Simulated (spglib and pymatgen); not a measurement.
```yaml
crystal:
  lattice:
    - [4.44733, -2.86495, 0.00000]
    - [4.44733, 2.86495, 0.00000]
    - [-2.50226, 0.00000, 4.62896]
  atoms:
    - { symbol: Li, position: [0.58243, 0.74023, 0.57684] }
    - { symbol: Li, position: [0.41757, 0.25977, 0.42316] }
    - { symbol: Li, position: [0.25977, 0.41757, 0.92316] }
    - { symbol: Li, position: [0.74023, 0.58243, 0.07684] }
    - { symbol: Cr, position: [0.91363, 0.08637, 0.25000] }
    - { symbol: Cr, position: [0.08637, 0.91363, 0.75000] }
    - { symbol: O, position: [0.91785, 0.78185, 0.93214] }
    - { symbol: O, position: [0.08215, 0.21815, 0.06786] }
    - { symbol: O, position: [0.21815, 0.08215, 0.56786] }
    - { symbol: O, position: [0.78185, 0.91785, 0.43214] }
    - { symbol: O, position: [0.61012, 0.38988, 0.25000] }
    - { symbol: O, position: [0.38988, 0.61012, 0.75000] }
```

**Question.** Give it as an XYZ file.

**Answer.** 
```xyz
12
Lattice="4.4473 -2.8649 0.0000 4.4473 2.8649 0.0000 -2.5023 0.0000 4.6290" Properties=species:S:1:pos:R:3 pbc="T T T"
Li     4.4389     0.4521     2.6702
Li     1.9535    -0.4521     1.9588
Li     0.7024     0.4521     4.2733
Li     5.6900    -0.4521     0.3557
Cr     3.8218    -2.3701     1.1572
Cr     2.5706     2.3701     3.4717
O      5.2267    -0.3896     4.3148
O      1.1657     0.3896     0.3141
O     -0.0854    -0.3896     2.6286
O      6.4778     0.3896     2.0004
O      3.8218    -0.6310     1.1572
O      2.5706     0.6310     3.4717
```

The structure is the DFT-relaxed one (GGA, GGA+U or r2SCAN) of Materials Project entry mp-755795. (spglib and pymatgen; tolerance 0.01 Å.)
